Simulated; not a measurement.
Reaction (SMILES): CO[SiH2]OC [dimethoxysilane] + 2 O (H2O) + [SiH4] (SiH4) → 2 CO (CH4O) + 2 O[SiH3] [hydroxysilane]
Structures are relaxed separately at B3LYP-D3(BJ)/def2-TZVP, one conformer each, not searched for the lowest.

Quantity: bond separation energy (electronic energy difference), in kcal/mol. Valence correlation only, unless marked. Spin-orbit coupling is left out. Non-relativistic unless marked X2C. CBS(X,Y): correlation extrapolated as X^-3; Hartree-Fock from the larger set. The bracket is a focal-point correction in the basis named.

```
level                                                                 program  bond separation energy (kcal/mol)  minus last row
-------------------------------------------------------------  --------------  ---------------------------------  --------------
HF/6-31G*                                                             unnamed                                6.7            -2.1
HF/aug-cc-pV(T+d)Z                                                    unnamed                                5.7            -3.1
HF/cc-pwCVTZ                                                          unnamed                                5.1            -3.7
PBE0/STO-3G                                                           unnamed                                4.1            -4.7
PBE0/def2-SVP                                                         unnamed                                6.0            -2.8
PBE0/def2-TZVP                                                        unnamed                                6.4            -2.4
BHLYP-D4/def2-TZVPD                                           unnamed + dftd4                                9.2             0.4
BHLYP/def2-TZVPD                                                      unnamed                                6.8            -2.0
r2SCANh-D4/def2-TZVPD                                         unnamed + dftd4                                8.9             0.1
r2SCANh/def2-TZVPD                                                    unnamed                                8.3            -0.5
HSE06-D4/def2-TZVPD                                           unnamed + dftd4                                8.9             0.1
CAM-B3LYP/def2-TZVPD                                                  unnamed                                7.5            -1.3
wB97X-V/def2-TZVPD                                                    unnamed                                8.7            -0.1
MP2/cc-pV(T+d)Z                                                       unnamed                                8.4            -0.4
RI-MP2/cc-pV(Q+d)Z                                                    unnamed                                8.8             0.0
RI-MP2/CBS(cc-pV(T+d)Z,cc-pV(Q+d)Z)                                   unnamed                                8.9             0.1
SCS-MP2/STO-3G                                                        unnamed                                5.5            -3.3
SCS-MP2/6-31G                                                         unnamed                               10.8             2.0
CCSD/6-31G                                                            unnamed                               11.8             3.0
X2C-CCSD(T)/cc-pVTZ-DK                                                unnamed                                8.4            -0.4
RI-MP2/CBS(cc-pV(T+d)Z,cc-pV(Q+d)Z)+[CCSD(T)-MP2]/cc-pV(T+d)Z         unnamed                                8.8             0.0
```
